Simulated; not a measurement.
# How Ba2PF (model structure) absorbs and reflects light

What colour and refractive index does Ba2PF (model structure) have at this level of theory? The cell was made here by substitution or stacking, whether or not such a phase is known. It was built so: All Cl replaced by F and N replaced by P in the R-3m structure of Ba2NCl.

Program: an electronic-structure code. Level of theory: DFT, PBE, plane-wave PAW, default files, scalar-relativistic, independent-particle optical response without local fields. Results are calculated unless marked as measured.

## Step 1: The structure

It takes space group R-3m (No. 166, trigonal). Conventional cell: a = 4.077 Å, b = 4.077 Å, c = 22.636 Å, α = 90.00°, β = 90.00°, γ = 120.00°. Nearest to Ba lie 3 P at 2.77 Å and 3 F at 3.30 Å. Nearest to P lie 6 Ba at 2.77 Å. Nearest to F lie 6 Ba at 3.30 Å. All Cl replaced by F and N replaced by P in the R-3m structure of Ba2NCl. Farther neighbours and most contacts between anions are not listed.

## Step 2: Relaxation

The structure was built or cut out here, so it is relaxed before any spectrum is computed.

This step: DFT, PBE, plane-wave PAW, default files, scalar-relativistic, relaxation.

The input, input.yaml:

```yaml
crystal:
  lattice:
    - [2.03837759, 1.17685785, 7.54520794]
    - [-2.03837759, 1.17685785, 7.54520794]
    - [0.0, -2.3537157, 7.54520794]
  atoms:
    - { symbol: Ba, position: [0.76854418, 0.76854418, 0.76854418] }
    - { symbol: Ba, position: [0.23145582, 0.23145582, 0.23145582] }
    - { symbol: P, position: [0.5, 0.5, 0.5] }
    - { symbol: F, position: [0.0, 0.0, 0.0] }
kpoints:
  mp_grid: { grid: [7, 7, 7] }
scf:
  occupations: { method: fermi_dirac, width: 0.05 }
hamiltonian:
  xc: pbe
  pseudopotentials: { kind: paw }
output:
  forces: true
  stress: true
relax:
  f_tol: 0.02
  max_steps: 50
  cell: {}
```

On the command line:

```bash
$ dft run input.yaml --threads 2 --pin off --max-ram 5120MiB --backend cpu --events-out ev --progress --plain --runs-dir out
```

Numbers of over 12 decimals in the logs are rounded to 6 here.

The program printed:

```text
basis.fft_grid_basis auto: the FFT boxes are laid along the combinations [[1, 0, -1], [0, 1, -1], [0, 0, 1]] of the cell's own vectors, 4.077, 4.077 and 7.904 Å long. The dense box has 30×30×54 points. Along the cell's own vectors, as sized, it would have 54×54×54, 3.24 times as many. Of the 12 symmetry operations that the crystal satisfies within crystal.symmetry.tolerance (time reversal apart; of a slab, those that [...]
Engine: dft, x86_64-unknown-linux-gnu
Pseudopotentials: kind: paw
Pseudopotential: Ba, paw, valence charge 10, recommended cutoff 420 eV (normal), Ba.paw
Pseudopotential: P, paw, valence charge 5, recommended cutoff 420 eV (normal), P.paw
Pseudopotential: F, paw, valence charge 7, recommended cutoff 420 eV (normal), F.paw
Functional definition: PBE
  parameter kappa = 0.804
  parameter beta = 0.066725
  exchange = pbe_x(kappa = kappa, mu = beta*pi^2/3)
  correlation = pbe_c(beta = beta)
Crystal: 4 atoms, lattice volume = 108.600 Å³
Basis set: ecut = 420 eV, 2095 PW (Γ), FFT grids on a1−a3, a2−a3, a3, exchange–correlation on 60×60×108 points (8 copies of the dense FFT grid, shifted against one another)
Bands: 20, of which v1, the nominal top of the filled ones, is band 16 counted from 1 (15 counted from 0)
Symmetry: 12 space group operations
Space group: R-3m (ITA 166), of the structure as read, at distance tolerance 4.8e-5 Å
k-points: 44 of 343
Non-local potential: Ba, projectors of the file, l = 0: 3, l = 1: 2, l = 2: 2, l = 3: 2
Non-local potential: P, projectors of the file, l = 0: 2, l = 1: 2, l = 2: 2
Non-local potential: F, projectors of the file, l = 0: 2, l = 1: 2, l = 2: 1
PAW form: soft (Blöchl's): semilocal exchange-correlation on the pseudo side does not see the compensation charge
PAW one-centre angular grid: Ba, 194 points (default); XC on 64 Gauss nodes
PAW one-centre angular grid: P, 110 points (default); XC on 64 Gauss nodes
PAW one-centre angular grid: F, 110 points (default); XC on 64 Gauss nodes
Initial density: superposition of atomic densities (neutral atoms: chi_scale 0, normalization atom), corrected by the library's trained network
Initial wavefunctions: pseudopotential atomic-orbital guess
Functional: x = pbe(κ = 0.804, μ = 0.219515), c = pbe(β = 0.066725)
SCF iter   1: F=—  HF=-13465.778674 eV  |F-HF|=—  |Δ(HF+E_count)|=         —  Δρ=3.56e-3  dr2=1.50e-2  ethr=1.77e-3  ⟨swp⟩=8.5  Hψ=5853  notcnv=0
preconditioner: auto → Resta (q_TF=auto, 2.226 Å⁻¹)  ε∞=4.1  [insulator: Δε(μ)=1.042 eV  Ē_g=10.238 eV  σ=0.050 eV  W_gap=1.00  n_scr=22 (ndim 8)  ℏωp=18.2 eV  f_vac=0.070  D(μ)=0.00/eV (n_scr^D=0)  ε∞_Penn≈4.1]
SCF iter   2: F=—  HF=-13465.776820 eV  |F-HF|=—  |Δ(HF+E_count)|=   1.85e-3  Δρ=2.02e-3  dr2=3.11e-3  ethr=4.68e-5  ⟨swp⟩=2.0  Hψ=1661  notcnv=0
SCF iter   3: F=—  HF=-13465.776989 eV  |F-HF|=—  |Δ(HF+E_count)|=   1.69e-4  Δρ=9.36e-4  dr2=1.03e-3  ethr=9.73e-6  ⟨swp⟩=2.0  Hψ=1377  notcnv=0
SCF iter   4: F=—  HF=-13465.777114 eV  |F-HF|=—  |Δ(HF+E_count)|=   1.24e-4  Δρ=2.25e-4  dr2=6.84e-5  ethr=3.23e-6  ⟨swp⟩=2.2  Hψ=1236  notcnv=0
SCF iter   5: F=—  HF=-13465.777139 eV  |F-HF|=—  |Δ(HF+E_count)|=   2.51e-5  Δρ=6.17e-5  dr2=3.71e-6  ethr=2.14e-7  ⟨swp⟩=3.0  Hψ=1666  notcnv=0
SCF iter   6: F=-13465.777142 eV  HF=-13465.777142 eV  |F-HF|=8.36e-8  |Δ(HF+E_count)|=   3.54e-6  Δρ=9.13e-6  dr2=9.04e-8  ethr=3.13e-10  ⟨swp⟩=4.3  Hψ=4622  notcnv=0
SCF 1 converged in 6 iterations: F = -13465.777142 eV  dr2 = 9.04e-8
  greatest PAW one-centre occupation: 0.957 electrons in one spin orbital (limit 2), on the Ba atom at site 1 (counted from 0), in its partial waves of l = 0
relax step   1: F+E_penalty+E_count = -13465.77714241 eV  Δ(F+E_penalty+E_count) = +0.000e0 eV  max|allowed force component| = 5.160e0 eV/Å  Δτ_max = 0.0000 Å  P = +17.635 GPa  Ω = 108.600 Å³  (6 SCF iters, dr2 threshold 1.00e-7 eV, accepted)
Crystal: 4 atoms, lattice volume = 114.865 Å³
Basis set: ecut = 420 eV, 2227 PW (Γ), FFT grids on a1−a3, a2−a3, a3, exchange–correlation on 60×60×108 points (8 copies of the dense FFT grid, shifted against one another)
Initial density: handed on by an earlier stage of this run
Initial wavefunctions: those handed on with the density
SCF iter   1: F=—  HF=-13467.986550 eV  |F-HF|=—  |Δ(HF+E_count)|=         —  Δρ=1.90e-2  dr2=1.48e0  ethr=3.10e-3  ⟨swp⟩=8.8  Hψ=5528  notcnv=0
preconditioner: auto → Resta (q_TF=auto, 2.205 Å⁻¹)  ε∞=4.0  [insulator: Δε(μ)=0.690 eV  Ē_g=10.281 eV  σ=0.050 eV  W_gap=1.00  n_scr=22 (ndim 8)  ℏωp=17.7 eV  f_vac=0.036  D(μ)=0.01/eV (n_scr^D=0)  ε∞_Penn≈4.0]
SCF iter   2: F=—  HF=-13467.679205 eV  |F-HF|=—  |Δ(HF+E_count)|=   3.07e-1  Δρ=6.73e-3  dr2=1.22e-1  ethr=3.10e-3  ⟨swp⟩=3.0  Hψ=1685  notcnv=0
SCF iter   3: F=—  HF=-13467.657501 eV  |F-HF|=—  |Δ(HF+E_count)|=   2.17e-2  Δρ=3.20e-3  dr2=1.55e-2  ethr=3.83e-4  ⟨swp⟩=3.8  Hψ=2140  notcnv=0
SCF iter   4: F=—  HF=-13467.654945 eV  |F-HF|=—  |Δ(HF+E_count)|=   2.56e-3  Δρ=1.54e-3  dr2=2.40e-3  ethr=4.84e-5  ⟨swp⟩=2.1  Hψ=1721  notcnv=0
SCF iter   5: F=—  HF=-13467.654567 eV  |F-HF|=—  |Δ(HF+E_count)|=   3.78e-4  Δρ=3.04e-4  dr2=1.40e-4  ethr=7.50e-6  ⟨swp⟩=2.0  Hψ=1564  notcnv=0
SCF iter   6: F=—  HF=-13467.654561 eV  |F-HF|=—  |Δ(HF+E_count)|=   6.53e-6  Δρ=1.00e-4  dr2=1.12e-5  ethr=4.38e-7  ⟨swp⟩=2.8  Hψ=1596  notcnv=0
SCF iter   7: F=-13467.654564 eV  HF=-13467.654563 eV  |F-HF|=5.72e-7  |Δ(HF+E_count)|=   2.79e-6  Δρ=1.69e-5  dr2=2.99e-7  ethr=1.25e-9  ⟨swp⟩=5.0  Hψ=4901  notcnv=0
SCF 2 converged in 7 iterations: F = -13467.654564 eV  dr2 = 2.99e-7
  greatest PAW one-centre occupation: 0.956 electrons in one spin orbital (limit 2), on the Ba atom at site 1 (counted from 0), in its partial waves of l = 0
relax step   2: F+E_penalty+E_count = -13467.65456394 eV  Δ(F+E_penalty+E_count) = -1.877e0 eV  max|allowed force component| = 2.082e0 eV/Å  Δτ_max = 0.1950 Å  P = +6.730 GPa  Ω = 114.865 Å³  energy of the carried Pulay correction = -4.418e-3 eV  (7 SCF iters, dr2 threshold 4.00e-7 eV, accepted)
Crystal: 4 atoms, lattice volume = 118.703 Å³
Basis set: ecut = 420 eV, 2317 PW (Γ), FFT grids on a1−a3, a2−a3, a3, exchange–correlation on 60×60×108 points (8 copies of the dense FFT grid, shifted against one another)
iter 1 solved again at ethr=1.27e-3 eV; its pass at ethr=3.10e-3 eV (dr2=4.08e-1 eV) is discarded
SCF iter   1: F=—  HF=-13468.324459 eV  |F-HF|=—  |Δ(HF+E_count)|=         —  Δρ=1.04e-2  dr2=4.14e-1  ethr=1.27e-3  ⟨swp⟩=1.1  Hψ=7349  notcnv=0
[...]
SCF iter   6: F=—  HF=-13468.237881 eV  |F-HF|=—  |Δ(HF+E_count)|=   1.71e-5  Δρ=4.80e-5  dr2=5.41e-6  ethr=1.81e-7  ⟨swp⟩=2.0  Hψ=1584  notcnv=0
SCF iter   7: F=—  HF=-13468.237882 eV  |F-HF|=—  |Δ(HF+E_count)|=   4.94e-7  Δρ=1.92e-5  dr2=5.84e-7  ethr=1.69e-8  ⟨swp⟩=2.7  Hψ=1812  notcnv=0
SCF iter   8: F=-13468.237882 eV  HF=-13468.237882 eV  |F-HF|=6.48e-8  |Δ(HF+E_count)|=   2.06e-7  Δρ=4.39e-6  dr2=3.18e-8  ethr=1.25e-9  ⟨swp⟩=5.7  Hψ=4086  notcnv=0
SCF 3 converged in 8 iterations: F = -13468.237882 eV  dr2 = 3.18e-8
relax step   3: F+E_penalty+E_count = -13468.23788186 eV  Δ(F+E_penalty+E_count) = -5.833e-1 eV  max|allowed force component| = 7.080e-1 eV/Å  Δτ_max = 0.1325 Å  P = +2.126 GPa  Ω = 118.703 Å³  energy of the carried Pulay correction = -7.004e-3 eV  (8 SCF iters, dr2 threshold 4.00e-7 eV, accepted)
[... from here on, the SCF cycles and remarks between the steps are left out ...]
relax step   4: F+E_penalty+E_count = -13468.36318524 eV  Δ(F+E_penalty+E_count) = -1.253e-1 eV  max|allowed force component| = 3.187e-1 eV/Å  Δτ_max = 0.0695 Å  P = +0.354 GPa  Ω = 120.105 Å³  energy of the carried Pulay correction = -7.928e-3 eV  (7 SCF iters, dr2 threshold 4.00e-7 eV, accepted)
relax step   5: F+E_penalty+E_count = -13468.37921977 eV  Δ(F+E_penalty+E_count) = -1.603e-2 eV  max|allowed force component| = 3.794e-2 eV/Å  Δτ_max = 0.0460 Å  P = -0.170 GPa  Ω = 119.632 Å³  energy of the carried Pulay correction = -7.618e-3 eV  (7 SCF iters, dr2 threshold 4.00e-7 eV, accepted)
relax step   6: F+E_penalty+E_count = -13468.38143047 eV  Δ(F+E_penalty+E_count) = -2.211e-3 eV  max|allowed force component| = 1.247e-3 eV/Å  Δτ_max = 0.0151 Å  P = -0.093 GPa  Ω = 118.796 Å³  energy of the carried Pulay correction = -7.066e-3 eV  (6 SCF iters, dr2 threshold 1.97e-7 eV, accepted)
relax step   7: F+E_penalty+E_count = -13468.38178129 eV  Δ(F+E_penalty+E_count) = -3.508e-4 eV  max|allowed force component| = 1.880e-3 eV/Å  Δτ_max = 0.0035 Å  P = -0.010 GPa  Ω = 118.439 Å³  energy of the carried Pulay correction = -6.830e-3 eV  (6 SCF iters, dr2 threshold 2.36e-8 eV, accepted)
relax step   8: F+E_penalty+E_count = -13468.42250346 eV  Δ(F+E_penalty+E_count) = -4.072e-2 eV  max|allowed force component| = 3.319e-3 eV/Å  Δτ_max = 0.0000 Å  P = +0.486 GPa  Ω = 118.439 Å³  stress off target by 7.06e-1 GPa  SCF on the basis re-selected at this cell (its energy is not comparable with the rows above)  (8 SCF iters)
relax step   9: F+E_penalty+E_count = -13468.42686234 eV  Δ(F+E_penalty+E_count) = -4.359e-3 eV  max|allowed force component| = 2.079e-2 eV/Å  Δτ_max = 0.0010 Å  P = +0.118 GPa  Ω = 119.526 Å³  energy of the carried Pulay correction = -7.298e-4 eV  (6 SCF iters, dr2 threshold 4.00e-7 eV, accepted)
relax step  10: F+E_penalty+E_count = -13468.42677412 eV  Δ(F+E_penalty+E_count) = +8.822e-5 eV  max|allowed force component| = 8.449e-4 eV/Å  Δτ_max = 0.0013 Å  P = -0.003 GPa  Ω = 119.839 Å³  energy of the carried Pulay correction = -9.541e-4 eV  (6 SCF iters, dr2 threshold 3.60e-8 eV, accepted)
Basis set: ecut = 420 eV, 2345 PW (Γ), FFT grids on a1−a3, a2−a3, a3, exchange–correlation on 64×64×100 points (8 copies of the dense FFT grid, shifted against one another)
iter 1 solved again at ethr=4.08e-6 eV; its pass at ethr=3.10e-3 eV (dr2=1.31e-3 eV) is discarded
SCF iter   1: F=—  HF=-13468.427921 eV  |F-HF|=—  |Δ(HF+E_count)|=         —  Δρ=8.22e-5  dr2=1.20e-6  ethr=4.08e-6  ⟨swp⟩=2.5  Hψ=7686  notcnv=0
eigensolver tolerance schedule: the retry pair's looser diagonalisation over-reported the residual by 1091.23 of it (diagonalisation noise at an unbounded share of the residual, at the tolerance the schedule requests for it); recorded, not acted on — ethr = c·dr2/N_el stays at c = 1.0e-1
preconditioner: auto → Resta (q_TF=auto, 2.189 Å⁻¹)  ε∞=3.7  [insulator: Δε(μ)=1.197 eV  Ē_g=10.461 eV  σ=0.050 eV  W_gap=1.00  n_scr=22 (ndim 8)  ℏωp=17.3 eV  f_vac=0.000  D(μ)=0.00/eV (n_scr^D=0)  ε∞_Penn≈3.7]
SCF iter   2: F=—  HF=-13468.427918 eV  |F-HF|=—  |Δ(HF+E_count)|=   3.19e-6  Δρ=3.88e-5  dr2=5.01e-7  ethr=3.74e-9  ⟨swp⟩=3.0  Hψ=1702  notcnv=0
SCF iter   3: F=—  HF=-13468.427921 eV  |F-HF|=—  |Δ(HF+E_count)|=   2.75e-6  Δρ=1.96e-5  dr2=6.12e-8  ethr=1.57e-9  ⟨swp⟩=2.0  Hψ=1400  notcnv=0
SCF iter   4: F=—  HF=-13468.427921 eV  |F-HF|=—  |Δ(HF+E_count)|=   7.91e-7  Δρ=1.30e-6  dr2=2.43e-9  ethr=1.91e-10  ⟨swp⟩=2.0  Hψ=1429  notcnv=0
SCF iter   5: F=—  HF=-13468.427921 eV  |F-HF|=—  |Δ(HF+E_count)|=  1.82e-12  Δρ=6.56e-7  dr2=4.26e-10  ethr=7.60e-12  ⟨swp⟩=2.0  Hψ=1083  notcnv=0
SCF iter   6: F=-13468.427921 eV  HF=-13468.427921 eV  |F-HF|=3.46e-11  |Δ(HF+E_count)|=  2.40e-10  Δρ=1.31e-7  dr2=2.62e-11  ethr=1.00e-12  ⟨swp⟩=4.0  Hψ=4370  notcnv=0
SCF 11 converged in 6 iterations: F = -13468.427921 eV  dr2 = 2.62e-11
relax step  11: F+E_penalty+E_count = -13468.42792135 eV  Δ(F+E_penalty+E_count) = -1.147e-3 eV  max|allowed force component| = 9.136e-4 eV/Å  Δτ_max = 0.0000 Å  P = +0.003 GPa  Ω = 119.839 Å³  stress off target by 1.78e-2 GPa  SCF on the basis re-selected at this cell (its energy is not comparable with the rows above)  (6 SCF iters)
basis re-selected at this cell: Δ(F+E_penalty+E_count) = -1.147e-3 eV, ΔP = +0.006 GPa vs the last step (what re-selecting the basis moved, of the pressure what is left beyond the Pulay correction that the steps carried, after the strain that the cell walked since its last selection, with what the two solves' SCF thresholds leave and, on support functions, any second-order correction that the steps lacked; it is no measure of the basis error at this ecutwfc). The dense FFT grid was sized anew with the basis: this SCF ran on 32×32×50 points, the steps before it on 30×30×50, so part of this shift can come from that change (see relax.cell in the input reference). [rest of the remark cut]
SCF converged after 6 iterations
Free energy (F): -13468.427921 eV
Harris-Foulkes:  -13468.427921 eV  (|F-HF|=3.46e-11)
Internal energy: -13468.427920 eV  (E = F + TS)
E sigma→0 (E₀):  -13468.427921 eV
Entropy (-TS):   -0.000001 eV (-0.000 meV/atom)
Fermi energy:    7.512923 eV
--- Per-component energies (eV) ---
  E_band       = -126.935663
  E_kinetic    = 613.734163
  E_local      = -1323.888091  (includes V_loc(G=0)·N_el)
  E_nonlocal   = 221.407244
  E_hartree    = 471.492075
  E_xc         = -479.255087
  E_vxc        = -436.556651  (∫ρ·V_xc dr)
  E_paw        = -11221.139261  (= ΣΔE_a)
  E_vpaw       = -144.618546  (= ΣTr[D̂ρ^β])
  E_aug_tail   = 0.002042  (compensation charges beyond the density's cutoff)
  E_ewald      = -1750.781005
  E_smearing   = -0.000001  (= −TS)
  E_closure    = 0.000000  (closes the sum)
  Σ components = -13468.427921   (vs F -13468.427921, Δ=0.00e0)
--- Forces (eV/Å), atoms counted from 1 ---
  atom   1  Ba    -0.00000000    -0.00000000     0.00091363
  atom   2  Ba     0.00000000     0.00000000    -0.00091363
  atom   3  P     -0.00000000     0.00000000    -0.00000000
  atom   4  F      0.00000000    -0.00000000    -0.00000000
  max |Σ_I F_I| component: 1.73e-18 eV/Å
--- Stress (GPa, compression-positive) ---
        0.013695       0.000000      -0.000000
        0.000000       0.013695      -0.000000
       -0.000000      -0.000000      -0.017750
  P = ⅓ Tr σ = 0.0032 GPa (0.032 kbar)
--- Relaxed structure (9 steps of the walk, 9 accepted, 2 SCFs on fresh bases) ---
  F+E_penalty+E_count = -13468.42792135 eV   max|allowed force component| = 9.136e-4 eV/Å   (the final SCF, on the basis selected at the relaxed cell)
  cell:  # Å, volume = 119.8387 Å³
    - [2.255601, 1.302272, 6.799576]
    - [-2.255601, 1.302272, 6.799576]
    - [4.325130220560592e-18, -2.604544, 6.799576]
  atoms:
    - { symbol: Ba, position: [0.748134, 0.748134, 0.748134] }
    - { symbol: Ba, position: [0.251866, 0.251866, 0.251866] }
    - { symbol: P, position: [0.5, 0.5, 0.5] }
    - { symbol: F, position: [-4.442543854664153e-19, -4.442543854664156e-19, -4.442543854664155e-19] }
```

Elapsed: 12 s, on 2 threads of AMD EPYC 9R45, shared host; peak memory 0.51 GiB; 24 s of CPU time.

Relaxation path:

```tsv
step	energy less that of the first step (eV)	largest force component (eV/Å)	pressure (GPa)	volume (Å³)
1	0.0000	5.1596	17.64	108.60
2	-1.8774	2.0818	6.73	114.87
3	-2.4607	0.7080	2.13	118.70
4	-2.5860	0.3187	0.35	120.10
5	-2.6021	0.0379	-0.17	119.63
6	-2.6043	0.0012	-0.09	118.80
7	-2.6046	0.0019	-0.01	118.44
8*	-2.6454	0.0033	0.49	118.44
9	-2.6497	0.0208	0.12	119.53
10	-2.6496	0.0008	0.00	119.84
11*	-2.6508	0.0009	0.00	119.84
```

Relaxation steps marked * repeat the geometry before them on a plane-wave basis chosen anew for their cell, so energy and pressure can jump there.

Forces are held to the 12 operations that the run works with; a distortion that breaks them can't arise in this run.

```tsv
conventional cell, symmetrised	before	after	change
a (Å)	4.077	4.511	+10.7 %
b (Å)	4.077	4.511	+10.7 %
c (Å)	22.636	20.399	-9.9 %
volume (Å³/atom)	27.15	29.96	+10.3 %
```

The atoms that moved most (Å, as changes of fractional coordinates times the final cell):

```tsv
atom	dx	dy	dz	length
Ba1	0.000	0.000	-0.416	0.416
Ba2	0.000	0.000	0.416	0.416
```

The relaxed structure:

```xyz
4
Lattice="2.2556 1.3023 6.7996 -2.2556 1.3023 6.7996 0.0000 -2.6045 6.7996" Properties=species:S:1:pos:R:3 pbc="T T T"
Ba    0.0000    0.0000   15.2610
Ba    0.0000    0.0000    5.1377
P     0.0000    0.0000   10.1994
F     0.0000    0.0000    0.0000
```

The relaxation ends with a largest force component of 9.1e-4 eV/Å and a pressure of 0.00 GPa.

[end of part 1 of 3]

[Logs are printed without paths, hosts, clocks, repeated set-up lines and the standing remarks that a program may print on its own settings, such as how far it seeks lower states.]

[Hosts, paths, dates, database ids (printed as entryN), source tags and the programs' standing remarks are cut or masked in the printed files.]
